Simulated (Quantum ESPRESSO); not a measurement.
# Zr₂SN₂: field gradients at the nuclei

```yaml
crystal:
  lattice:
    - [3.61981, 0.00000, 0.00000]
    - [-1.80990, 3.13485, 0.00000]
    - [0.00000, 0.00000, 6.43816]
  atoms:
    - { symbol: Zr, position: [0.66667, 0.33333, 0.29584] }
    - { symbol: Zr, position: [0.33333, 0.66667, 0.70416] }
    - { symbol: S, position: [0.00000, 0.00000, 0.00000] }
    - { symbol: N, position: [0.33333, 0.66667, 0.36567] }
    - { symbol: N, position: [0.66667, 0.33333, 0.63433] }
```
Geometry: a computed entry of the Materials Project; it was not checked against measured cells. It is Zr2SN2 in P-3m1; whether this form has been observed was not checked. Stability against distortions was not tested. The run has no spin polarisation.

Convention: |Vzz| is the largest principal value, η_Q = (Vxx − Vyy)/Vzz, |C_Q| = |eQVzz/h|. Cores are frozen. Against all-electron runs on small test molecules, this scheme's |Vzz| missed by −3 % on S, under 1 % on N. Zr had no test against all-electron runs.

Quadrupole moments taken as inputs (sizes, barn, from the tables of PySCF and pymatgen): ⁹¹Zr 0.176, ³³S 0.0678, ¹⁴N 0.0204.

Question: What do the calculations give at each independent site (field gradients by the PAW reconstruction of the field gradient on a scalar-relativistic PBE ground state (a modified build of Quantum ESPRESSO, JTH datasets), 25 Ha, k-mesh 7×7×4 through Γ)?

Answer: 
```json
[
 {"site": "Zr (atoms 1, 2)", "site symmetry": "3m", "Vzz (10²¹ V/m²)": "4.41", "η_Q": "0.00", "∣C_Q∣ (MHz)": "18.7 (⁹¹Zr)"},
 {"site": "S (atom 3)", "site symmetry": "-3m", "Vzz (10²¹ V/m²)": "2.50", "η_Q": "0.00", "∣C_Q∣ (MHz)": "4.11 (³³S)"},
 {"site": "N (atoms 4, 5)", "site symmetry": "3m", "Vzz (10²¹ V/m²)": "-0.42", "η_Q": "0.00", "∣C_Q∣ (MHz)": "0.21 (¹⁴N)"}
]
```
